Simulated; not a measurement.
# 7Li NMR of paramagnetic Li2MnOF3

Wanted: contact shifts and dipolar anisotropies of 7Li, 19F and 17O in paramagnetic Li2MnOF3 at 320 K.

Method: DFT, PBEsol+U, plane-wave PAW, default files (PAW set soft_2), collinear spin, scalar-relativistic.

### 1. The starting structure

The structure is monoclinic, space group C2 (No. 5). The conventional cell has a = 9.847 Å, b = 5.826 Å, c = 5.275 Å, α = 90.00°, β = 90.75°, γ = 90.00°. Nearest to Mn lie 2 O at 1.87 Å and 4 F at 2.04 to 2.09 Å. Nearest to Mn lie 2 O at 1.87 Å and 4 F at 1.98 to 2.23 Å. Nearest to F lie 2 Li at 1.93 to 2.27 Å and 2 Mn at 2.09 to 2.23 Å. Nearest to F lie 3 Li at 1.90 to 2.07 Å and 1 Mn at 2.04 Å. Nearest to F lie 2 Li at 1.91 to 1.96 Å and 1 Mn at 1.98 Å. Nearest to O lie 2 Mn at 1.87 Å and 1 Li at 1.93 Å. Farther neighbours and most contacts between anions are not listed.

The cell is a computed entry of the Materials Project; it need not be the form that is stable at ambient conditions. The atoms were relaxed beforehand at this level of theory at fixed cell, with all moments parallel.

### 2. Saturated spin state

The hyperfine field is read from the state with all Mn moments parallel, which stands for the saturated paramagnet. A Hubbard U holds the open shell closer to the ion than the plain functional does, which changes how much spin reaches the ligands.

Input file input.yaml:

```yaml
crystal:
  lattice:
    - [4.9234981309, -2.9130575, 0.0]
    - [4.9234981309, 2.9130575, 0.0]
    - [-0.0694030457, 0.0, 5.2741479027]
  atoms:
    - { symbol: Mn, position: [0.3711202632, 0.6288797368, 0.0], spin: 4.0 }
    - { symbol: Mn, position: [0.6121796878, 0.3878203122, 0.5], spin: 4.0 }
    - { symbol: F, position: [0.4786962547, 0.2547946196, 0.8382925267] }
    - { symbol: F, position: [0.7452053804, 0.5213037453, 0.1617074733] }
    - { symbol: F, position: [1.0028539802, 0.7142432695, 0.8665684209] }
    - { symbol: F, position: [0.2857567305, -0.0028539802, 0.1334315791] }
    - { symbol: F, position: [0.7253873384, 0.0222609406, 0.3725745148] }
    - { symbol: F, position: [0.9777390594, 0.2746126616, 0.6274254852] }
    - { symbol: O, position: [0.297582977, 0.5176107805, 0.3077695769] }
    - { symbol: O, position: [0.4823892195, 0.702417023, 0.6922304231] }
    - { symbol: Li, position: [0.0693502108, 0.3397286492, 0.9696208576] }
    - { symbol: Li, position: [0.6602713508, 0.9306497892, 0.0303791424] }
    - { symbol: Li, position: [0.3131816423, 0.021712595, 0.4901400644] }
    - { symbol: Li, position: [0.978287405, 0.6868183577, 0.5098599356] }
magnetization:
  spin_polarized: true
kpoints:
  mp_grid: { grid: [5, 5, 5] }
scf:
  lower_state_search: "off"
  occupations: { method: fermi_dirac, width: 0.02 }
hamiltonian:
  xc: pbesol
  hubbard: [{ species: Mn, l: d, u_eff: 3.9 }]
output:
  efg:
    contact_densities: true
    quadrupole_moments_barn: { Mn: 0.33, O: -0.02558, Li: -0.0401 }
  forces: false
  write_density: true
  write_potential: true
  elf: true
  volumetric_format: npy
```

Command:

```sh
> dft run input.yaml --threads 4 --pin off --max-ram 8192MiB --backend cpu --events-out ev --progress --plain --runs-dir out
```

Numbers of over 12 decimals in the logs are rounded to 6 here.

Output:

```text
[a pick of lines, long numbers rounded; other set-up, energy and force rows are left out]
Functional definition: PBEsol
Crystal: 14 atoms, lattice volume = 151.288 Å³
Basis set: ecut = 420 eV, 2931 PW (Γ)
Symmetry: 2 space group operations
Magnetic group: BNS 5.13 (UNI 20), of the structure as read, at distance tolerance 5.3e-5 Å
k-points: 39 of 125 (time reversal used)
Functional: x = pbesol(κ = 0.804, μ = 0.123457), c = pbesol(β = 0.046)
SCF iter   1: F=—  HF=-14546.829384 eV  |F-HF|=—  |Δ(HF+E_count)|=         —  Δρ=4.79e-1 (↑2.32e-1 ↓4.79e-1)  dr2=8.71e2  dr2_m=2.92e1  M=2.011 μB ∫|m|=2.021 μB  β_m=0.30  ethr=3.10e-3  ⟨swp⟩=6.1  Hψ=20708  notcnv=0  defer=83
preconditioner: auto → Kerker (q_TF=auto, 2.529 Å⁻¹)  [metal: Δε(μ)=0.001 eV  Ē_g=14.924 eV  σ=0.020 eV  W_gap=0.02  n_scr=44 (ndim 8)  ℏωp=25.6 eV  f_vac=0.005  D(μ)=15.39/eV (n_scr^D=198)]
SCF iter   2: F=—  HF=-14490.942146 eV  |F-HF|=—  |Δ(HF+E_count)|=    5.59e1  Δρ=1.07e-1 (↑1.07e-1 ↓1.04e-1)  dr2=3.70e1  dr2_m=7.24e-1  M=8.000 μB ∫|m|=8.260 μB  β_m=0.30  ethr=3.10e-3  ⟨swp⟩=4.6  Hψ=16180  notcnv=0  defer=526
preconditioner: auto → Resta (q_TF=auto, 2.529 Å⁻¹)  ε∞=4.0  [insulator: Δε(μ)=0.773 eV  Ē_g=13.472 eV  σ=0.020 eV  W_gap=1.00  n_scr=44 (ndim 8)  ℏωp=23.4 eV  f_vac=0.001  D(μ)=0.00/eV (n_scr^D=0)  ε∞_Penn≈4.0]
SCF iter   3: F=—  HF=-14483.778150 eV  |F-HF|=—  |Δ(HF+E_count)|=    7.16e0  Δρ=6.13e-2 (↑5.07e-2 ↓6.13e-2)  dr2=9.50e0  dr2_m=5.18e-1  M=8.000 μB ∫|m|=8.378 μB  β_m=0.30  ethr=3.10e-3  ⟨swp⟩=3.7  Hψ=11120  notcnv=0  defer=706
SCF iter   4: F=—  HF=-14482.487417 eV  |F-HF|=—  |Δ(HF+E_count)|=    1.29e0  Δρ=3.17e-2 (↑2.46e-2 ↓3.17e-2)  dr2=1.80e0  dr2_m=4.42e-1  M=8.000 μB ∫|m|=8.459 μB  β_m=0.41  ethr=3.10e-3  ⟨swp⟩=3.0  Hψ=10651  notcnv=0  defer=742
SCF iter   5: F=—  HF=-14483.014513 eV  |F-HF|=—  |Δ(HF+E_count)|=   5.27e-1  Δρ=1.60e-2 (↑1.10e-2 ↓1.60e-2)  dr2=6.03e-1  dr2_m=1.28e-1  M=8.000 μB ∫|m|=8.488 μB  β_m=0.58  ethr=1.88e-3  ⟨swp⟩=3.5  Hψ=9866  notcnv=0  defer=747
SCF iter   6: F=—  HF=-14483.302762 eV  |F-HF|=—  |Δ(HF+E_count)|=   2.88e-1  Δρ=6.37e-3 (↑6.37e-3 ↓5.47e-3)  dr2=1.38e-1  dr2_m=5.94e-3  M=8.000 μB ∫|m|=8.527 μB  β_m=0.57  ethr=6.28e-4  ⟨swp⟩=3.0  Hψ=9125  notcnv=0  defer=747
SCF iter   7: F=—  HF=-14483.290042 eV  |F-HF|=—  |Δ(HF+E_count)|=   1.27e-2  Δρ=2.26e-3 (↑2.26e-3 ↓1.36e-3)  dr2=2.04e-2  dr2_m=8.87e-4  M=8.000 μB ∫|m|=8.516 μB  β_m=0.66  ethr=1.43e-4  ⟨swp⟩=2.1  Hψ=8905  notcnv=0  defer=751
SCF iter   8: F=—  HF=-14483.293675 eV  |F-HF|=—  |Δ(HF+E_count)|=   3.63e-3  Δρ=1.08e-3 (↑1.08e-3 ↓7.41e-4)  dr2=5.24e-3  dr2_m=1.27e-4  M=8.000 μB ∫|m|=8.518 μB  β_m=0.68  ethr=2.12e-5  ⟨swp⟩=2.9  Hψ=9257  notcnv=0  defer=751
SCF iter   9: F=—  HF=-14483.295050 eV  |F-HF|=—  |Δ(HF+E_count)|=   1.38e-3  Δρ=6.11e-4 (↑6.11e-4 ↓4.86e-4)  dr2=2.05e-3  dr2_m=1.98e-5  M=8.000 μB ∫|m|=8.517 μB  β_m=0.75  ethr=5.46e-6  ⟨swp⟩=2.3  Hψ=8639  notcnv=0  defer=751
SCF iter  10: F=—  HF=-14483.295642 eV  |F-HF|=—  |Δ(HF+E_count)|=   5.91e-4  Δρ=3.81e-4 (↑3.81e-4 ↓2.29e-4)  dr2=4.41e-4  dr2_m=1.83e-5  M=8.000 μB ∫|m|=8.517 μB  β_m=0.66  ethr=2.14e-6  ⟨swp⟩=2.0  Hψ=8639  notcnv=0  defer=751
SCF iter  11: F=—  HF=-14483.295689 eV  |F-HF|=—  |Δ(HF+E_count)|=   4.73e-5  Δρ=1.09e-4 (↑1.09e-4 ↓7.87e-5)  dr2=4.32e-5  dr2_m=1.24e-6  M=8.000 μB ∫|m|=8.517 μB  β_m=0.83  ethr=4.59e-7  ⟨swp⟩=2.0  Hψ=8578  notcnv=0  defer=751
SCF iter  12: F=—  HF=-14483.295722 eV  |F-HF|=—  |Δ(HF+E_count)|=   3.31e-5  Δρ=4.62e-5 (↑4.62e-5 ↓3.74e-5)  dr2=1.00e-5  dr2_m=1.40e-7  M=8.000 μB ∫|m|=8.517 μB  β_m=0.92  ethr=4.50e-8  ⟨swp⟩=2.0  Hψ=6329  notcnv=0  defer=751
SCF iter  13: F=—  HF=-14483.295731 eV  |F-HF|=—  |Δ(HF+E_count)|=   8.75e-6  Δρ=2.79e-5 (↑2.79e-5 ↓2.63e-5)  dr2=3.02e-6  dr2_m=9.95e-9  M=8.000 μB ∫|m|=8.517 μB  β_m=0.78  ethr=1.05e-8  ⟨swp⟩=2.0  Hψ=7203  notcnv=0  defer=751
SCF iter  14: F=—  HF=-14483.295731 eV  |F-HF|=—  |Δ(HF+E_count)|=   5.95e-8  Δρ=8.37e-6 (↑7.49e-6 ↓8.37e-6)  dr2=2.99e-7  dr2_m=1.27e-9  M=8.000 μB ∫|m|=8.517 μB  β_m=0.78  ethr=3.15e-9  ⟨swp⟩=2.0  Hψ=7217  notcnv=0  defer=751
SCF iter  15: F=—  HF=-14483.295731 eV  |F-HF|=—  |Δ(HF+E_count)|=   2.36e-7  Δρ=7.24e-6 (↑7.24e-6 ↓4.20e-6)  dr2=1.54e-7  dr2_m=4.51e-9  M=8.000 μB ∫|m|=8.517 μB  β_m=0.76  ethr=1.04e-10  ⟨swp⟩=11.6  Hψ=23340  notcnv=0
iter 16 met the thresholds in force, and the SCF goes on: an eigenvalue changes by 0.74 meV, over its tolerance of 0.50 meV (output.eigenvalues, Limitations)
SCF iter  16: F=-14483.295731 eV  HF=-14483.295731 eV  |F-HF|=1.32e-8  |Δ(HF+E_count)|=   3.06e-9  Δρ=2.80e-6 (↑2.80e-6 ↓1.65e-6)  dr2=2.39e-8  dr2_m=7.67e-10  M=8.000 μB ∫|m|=8.517 μB  β_m=0.69  ethr=1.04e-10  ⟨swp⟩=3.5  Hψ=12711  notcnv=0
SCF iter  17: F=-14483.295731 eV  HF=-14483.295731 eV  |F-HF|=1.00e-9  |Δ(HF+E_count)|=   1.51e-9  Δρ=8.91e-7 (↑8.91e-7 ↓6.19e-7)  dr2=2.99e-9  dr2_m=5.94e-11  M=8.000 μB ∫|m|=8.517 μB  ethr=2.49e-11  ⟨swp⟩=1.0  Hψ=12110  notcnv=0
SCF 1 converged in 17 iterations: F = -14483.295731 eV  dr2 = 2.99e-9
SCF converged after 17 iterations
an eigenvalue changed by more than its tolerance at an iteration that met the thresholds in force, so the SCF went on 1 time: the last check found none over its tolerance
Magnetization: 8.0000 μB (52.0000 up, 44.0000 down)
Absolute magnetization: 8.5305 μB (∫|ρ↑−ρ↓|, with the PAW one-centre terms)
Per-site moments (μB) at R_I (Å): [(3.339645, 0.773277), (3.356898, 0.772543), (0.048557, 0.794345), (0.048557, 0.794345), (0.018626, 0.781897), (0.018626, 0.781897), (0.00478257, 0.786419), (0.00478257, 0.786419), (-0.080282, 0.772543), (-0.080282, 0.772543), (0.00116777, 0.794345), (0.00116777, 0.794345), (0.00166402, 0.781897), (0.00166402, 0.781897)]
Free energy (F): -14483.295731 eV
Fermi energy:    4.771037 eV
--- PAW observables at the nuclei: V_zz in 10²¹ V/m², potentials from the cell's mean, atoms counted from 1 ---
  atom   1  Mn V_zz =    -2.016597   η = 0.0404   by run symmetry: allowed   C_q = -16.0912 MHz
            electrostatic potential = -3022.686242 V   contact ρ = 87584.652625 e/Å³   contact ρ_s (e/Å³): all electrons -4.525893, valence +4.125881
  atom   2  Mn V_zz =    +0.792401   η = 0.0318   by run symmetry: allowed   C_q = +6.3229 MHz
            electrostatic potential = -3022.714941 V   contact ρ = 87587.753398 e/Å³   contact ρ_s (e/Å³): all electrons -2.074328, valence +6.572510
  atom   3  F  V_zz =    +3.567754   η = 0.9576   by run symmetry: allowed
            electrostatic potential = -735.143809 V   contact ρ = 3109.440899 e/Å³   contact ρ_s (e/Å³): all electrons +0.765260, valence +0.902118
  atom   4  F  V_zz =    +3.567754   η = 0.9576   by run symmetry: allowed
            electrostatic potential = -735.143809 V   contact ρ = 3109.440899 e/Å³   contact ρ_s (e/Å³): all electrons +0.765260, valence +0.902118
  atom   5  F  V_zz =    +5.272111   η = 0.2313   by run symmetry: allowed
            electrostatic potential = -735.267169 V   contact ρ = 3108.679160 e/Å³   contact ρ_s (e/Å³): all electrons +0.323019, valence +0.378119
  atom   6  F  V_zz =    +5.272111   η = 0.2313   by run symmetry: allowed
            electrostatic potential = -735.267169 V   contact ρ = 3108.679160 e/Å³   contact ρ_s (e/Å³): all electrons +0.323019, valence +0.378119
  atom   7  F  V_zz =    +7.019037   η = 0.1697   by run symmetry: allowed
            electrostatic potential = -735.137427 V   contact ρ = 3108.682940 e/Å³   contact ρ_s (e/Å³): all electrons +0.121361, valence +0.138195
  atom   8  F  V_zz =    +7.019037   η = 0.1697   by run symmetry: allowed
            electrostatic potential = -735.137427 V   contact ρ = 3108.682940 e/Å³   contact ρ_s (e/Å³): all electrons +0.121361, valence +0.138195
  atom   9  O  V_zz =    -8.260590   η = 0.6098   by run symmetry: allowed   C_q = +5.1094 MHz
            electrostatic potential = -619.283283 V   contact ρ = 2143.658431 e/Å³   contact ρ_s (e/Å³): all electrons -0.024243, valence -0.171963
  atom  10  O  V_zz =    -8.260590   η = 0.6098   by run symmetry: allowed   C_q = +5.1094 MHz
            electrostatic potential = -619.283283 V   contact ρ = 2143.658431 e/Å³   contact ρ_s (e/Å³): all electrons -0.024243, valence -0.171963
  atom  11  Li V_zz =    +0.104189   η = 0.7507   by run symmetry: allowed   C_q = -0.1010 MHz
            electrostatic potential = -167.054280 V   contact ρ = 92.912349 e/Å³   contact ρ_s (e/Å³): all electrons +0.009946, valence +0.009920
  atom  12  Li V_zz =    +0.104189   η = 0.7507   by run symmetry: allowed   C_q = -0.1010 MHz
            electrostatic potential = -167.054280 V   contact ρ = 92.912349 e/Å³   contact ρ_s (e/Å³): all electrons +0.009946, valence +0.009920
  atom  13  Li V_zz =    +0.199171   η = 0.8417   by run symmetry: allowed   C_q = -0.1931 MHz
            electrostatic potential = -167.088515 V   contact ρ = 92.951388 e/Å³   contact ρ_s (e/Å³): all electrons +0.012087, valence +0.012078
  atom  14  Li V_zz =    +0.199171   η = 0.8417   by run symmetry: allowed   C_q = -0.1931 MHz
            electrostatic potential = -167.088515 V   contact ρ = 92.951388 e/Å³   contact ρ_s (e/Å³): all electrons +0.012087, valence +0.012078
--- Band table (eV; the first three rows and the last of 78) ---
  k-point 0 ↑: bands = ["-76.8279", "-76.8126", "-45.8036", "-45.7117", "-45.6983", "-45.6061", "-45.5757", "-45.5262", "-38.6964", "-38.6823", "-38.6803", "-38.6795", "-18.3335", "-18.0728", "-18.0104", "-17.9888", "-17.9326", "-17.8429", "-12.6755", "-12.1181", "-2.0610", "-1.8071", "-1.6321", "-1.6267", "-1.4398", "-1.3644", "-1.2618", "-1.2165", "-1.0264", "-0.5926", "-0.3825", "-0.3542", "0.0096", "0.2671", "0.3 [...]
  k-point 1 ↑: bands = ["-76.8277", "-76.8128", "-45.8031", "-45.7109", "-45.6995", "-45.6057", "-45.5761", "-45.5262", "-38.6951", "-38.6826", "-38.6820", "-38.6789", "-18.3121", "-18.0949", "-18.0370", "-17.9721", "-17.9325", "-17.8336", "-12.6258", "-12.1755", "-1.9877", "-1.9296", "-1.6917", "-1.5301", "-1.4626", "-1.4034", "-1.2183", "-1.0606", "-1.0025", "-0.6704", "-0.4297", "-0.3093", "-0.0786", "0.1899", "0. [...]
  k-point 2 ↑: bands = ["-76.8274", "-76.8131", "-45.8023", "-45.7093", "-45.7018", "-45.6051", "-45.5769", "-45.5261", "-38.6917", "-38.6862", "-38.6817", "-38.6788", "-18.2563", "-18.1632", "-18.0441", "-17.9733", "-17.9260", "-17.8211", "-12.4927", "-12.3210", "-2.0758", "-1.9589", "-1.6154", "-1.5230", "-1.4426", "-1.2809", "-1.1990", "-1.0455", "-0.8209", "-0.7469", "-0.6120", "-0.2772", "-0.0893", "0.0801", "0. [...]
  k-point 38 ↓: bands = ["-72.5227", "-72.4808", "-42.0854", "-41.6602", "-41.6582", "-41.1768", "-41.0653", "-40.8886", "-38.6876", "-38.6821", "-38.6793", "-38.6764", "-18.0842", "-18.0546", "-18.0135", "-17.9124", "-17.8887", "-17.7490", "-12.5116", "-12.3447", "-1.0475", "-0.9213", "-0.5827", "-0.5057", "-0.4116", "-0.3620", "-0.3193", "-0.2146", "0.0079", "0.1124", "0.3187", "0.4847", "0.5881", "0.7016", "0.7658 [...]
Occupation matrices written to <dir>
```

The job ended after 42 s (4 threads of Arm Neoverse V2, shared host; peak memory 0.96 GiB).

The cell holds 8.00 μB on 2 Mn, so S = 2.00. The contact field is B = (2μ₀/3) μB ρ_s, 7.769 T for 1 e/Å³, and A_iso = γB/(2πS) sums over all ions. The valence part leaves out the polarisation of the shells that the files keep in the core (H has none; for Li and Na most or all inner electrons count as valence):

```
 site  atom  atoms in cell                                                        links to Mn  field (T)  valence part (T)  A_iso (MHz)
Li(1)    11              2  6 Mn through links of 84 to 90° (2), 122 to 130° (4) and 132° (1)     0.0773            0.0771        0.639
Li(2)    13              2        5 Mn through links of 95° (1), 113 to 115° (2) and 129° (2)     0.0939            0.0938        0.777
 F(1)     3              2                                   bonded to 2 Mn at 2.09 to 2.23 Å       5.95              7.01          119
 F(2)     5              2                                           bonded to 1 Mn at 2.04 Å       2.51              2.94         50.3
 F(3)     7              2                                           bonded to 1 Mn at 1.98 Å      0.943              1.07         18.9
    O     9              2                                           bonded to 2 Mn at 1.87 Å     -0.188             -1.34        0.544
```

Spin density in the ac plane of the conventional cell at fractional y = 0.129, with atoms of Mn and F and O and Li within 0.2 Å of it.

Values in e/Å³, 8 rows by 16 columns, each cell a mean:
```
 0.0  0.0  0.0  0.0  0.0  0.0  0.1  1.7  1.9  0.2  0.0  0.0  0.0  0.0  0.0  0.0
 0.0  0.0  0.0  0.0  0.0  0.0  0.0  0.1  0.0 -0.1  0.0  0.0  0.0  0.0  0.0  0.0
 0.0  0.0  0.0  0.0  0.0  0.0  0.0  0.0  0.0 -0.1  0.0  0.0  0.0  0.0  0.0  0.0
 0.0  0.0  0.0  0.0  0.0  0.0  0.0  0.0  0.0  0.0  0.0  0.0  0.0  0.0  0.0  0.0
 0.0  0.0  0.0  0.0  0.0  0.0  0.0  0.0  0.0  0.0  0.0  0.0  0.0  0.0  0.0  0.0
 0.0  0.0  0.0  0.0  0.0  0.0 -0.1 -0.1  0.0  0.0  0.0  0.0  0.0  0.0  0.0  0.0
 0.0  0.0  0.0  0.0  0.0  0.0  0.0  0.1  0.2  0.1  0.0  0.0  0.0  0.0  0.0  0.0
 0.0  0.0  0.0  0.0  0.0  0.0  0.2  2.1  3.6  0.4  0.0  0.0  0.0  0.0  0.0  0.0
```
Columns run along a (9.8 Å), rows up along c (5.3 Å), edges of the conventional cell, whose origin can differ from the input's. Atoms in or near the plane, at fractional coordinates: Mn at (0.50, 0.00), F at (0.87, 0.37), F at (0.13, 0.63), O at (0.41, 0.31), O at (0.59, 0.69), Li at (0.20, 0.97), Li at (0.80, 0.03).

[end of part 1 of 2]

[Logs are printed without paths, hosts, clocks, repeated set-up lines and the standing remarks that a program may print on its own settings, such as how far it seeks lower states.]

[Hosts, paths, dates, database ids (printed as entryN), source tags and the programs' standing remarks are cut or masked in the printed files.]
